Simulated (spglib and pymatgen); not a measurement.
Space group C2/c (No. 15); a = 8.788 Å, b = 11.622 Å, c = 4.948 Å, α = 90.00°, β = 114.51°, γ = 90.00°

| atom | site | symmetry | x | y | z |
|---|---|---|---|---|---|
| Hg | 8f | 1 | 0.3592 | 0.1110 | 0.0206 |
| W | 4e | 2 | 0.0000 | 0.0978 | 0.2500 |
| O | 8f | 1 | 0.1439 | 0.1934 | 0.2022 |
| O | 8f | 1 | 0.1323 | 0.0487 | 0.6495 |

Q: Do the factor-group analysis of the Γ-point phonons.

A: Point group 2/m, 14 atoms in the primitive cell, 42 modes. Γ = 10Ag + 11Bg + 10Au + 11Bu. Acoustic: Au + 2Bu. IR active: 9Au + 9Bu. Raman active: 10Ag + 11Bg. Silent: none. (Labels as in phonopy's character tables, standard setting.)

Q: Can this crystal be polar, piezoelectric or chiral, and how many independent tensor components has it?

A: 
```
Item                                                                                                        Result
------------------------  ----------------------------------------------------------------------------------------
Point group                                                                                                    2/m
Centre of inversion                                                                                            yes
Chiral (Sohncke) group                                                                                          no
Spontaneous polarisation                                                                                 forbidden
Dielectric tensor                                                       4 independent; non-zero ε11, ε22, ε33, ε13
Piezoelectric tensor                                                                                      all zero
Elastic tensor            13 independent; non-zero C11, C12, C13, C15, C22, C23, C25, C33, C35, C44, C46, C55, C66
```

(Cartesian frame: b along y, a along x; Voigt indices.)

Structure: Materials Project mp-29894, relaxed with DFT. (spglib and pymatgen; tolerance 0.01 Å.)
